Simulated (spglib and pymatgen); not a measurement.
Ba5Al5Pb in P-6m2

Space group P-6m2 (No. 187); a = b = 6.091 Å, c = 11.321 Å, α = β = 90.00°, γ = 120.00°

| atom | site | symmetry | x | y | z |
|---|---|---|---|---|---|
| Ba | 2i | 3m. | 0.6667 | 0.3333 | 0.2018 |
| Ba | 2g | 3m. | 0.0000 | 0.0000 | 0.3288 |
| Ba | 1c | -6m2 | 0.3333 | 0.6667 | 0.0000 |
| Al | 2h | 3m. | 0.3333 | 0.6667 | 0.3259 |
| Al | 3k | mm2 | 0.5105 | 0.0210 | 0.5000 |
| Pb | 1a | -6m2 | 0.0000 | 0.0000 | 0.0000 |

All Al atoms are moved by 0.15 Å along [010], the rest is kept.

**Question.** What space group results, and how do the sites split?

**Answer.** Monoclinic, point group m (order 2, from 12), Pearson symbol mP11. Sites in one of the equivalent settings:

Space group Pm (No. 6); a = c = 6.0915 Å, b = 11.3212 Å, α = γ = 90.00°, β = 120.00°

| atom | site | symmetry | x | y | z |
|---|---|---|---|---|---|
| Ba | 2c | 1 | 0.6667 | 0.2018 | 0.3333 |
| Ba | 2c | 1 | 0.0000 | 0.3288 | 0.0000 |
| Ba | 1a | m | 0.3333 | 0.0000 | 0.6667 |
| Al | 2c | 1 | 0.3333 | 0.3259 | 0.6913 |
| Al | 1b | m | 0.5105 | 0.5000 | 0.0457 |
| Al | 1b | m | 0.5105 | 0.5000 | 0.5141 |
| Al | 1b | m | 0.9790 | 0.5000 | 0.5141 |
| Pb | 1a | m | 0.0000 | 0.0000 | 0.0000 |

Structure: Materials Project mp-568809, relaxed with DFT. By spglib and pymatgen, symprec 0.01 Å.
